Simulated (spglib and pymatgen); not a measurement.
Space group I-4m2 (No. 119); a = b = 4.2208 Å, c = 10.7424 Å, α = β = γ = 90.00°

| atom | site | symmetry | x | y | z |
|---|---|---|---|---|---|
| Pr | 2a | -4m2 | 0.0000 | 0.0000 | 0.0000 |
| Ga | 4e | 2mm. | 0.0000 | 0.0000 | 0.3839 |
| Ga | 2c | -4m2 | 0.0000 | 0.5000 | 0.2500 |
| Pt | 2d | -4m2 | 0.5000 | 0.0000 | 0.2500 |

All Ga atoms are moved by 0.15 Å along [001], the rest is kept.

Give the symmetry of the changed crystal and its independent sites.

Orthorhombic, point group mm2 (order 4, from 8), Pearson symbol oI10. (No energy is implied.) Sites in one of the equivalent settings:

Space group Imm2 (No. 44); a = 4.2208 Å, b = 4.2208 Å, c = 10.7424 Å, α = 90.00°, β = 90.00°, γ = 90.00°

```csv
atom,site,symmetry,x,y,z
Pr,2a,mm2,0.0000,0.0000,0.0000
Ga,2a,mm2,0.0000,0.0000,0.6300
Ga,2a,mm2,0.0000,0.0000,0.3979
Ga,2b,mm2,0.0000,0.5000,0.2640
Pt,2b,mm2,0.5000,0.0000,0.2500
```

Structure: Materials Project mp-1219973, relaxed with DFT. Analysis: spglib and pymatgen, 0.01 Å.
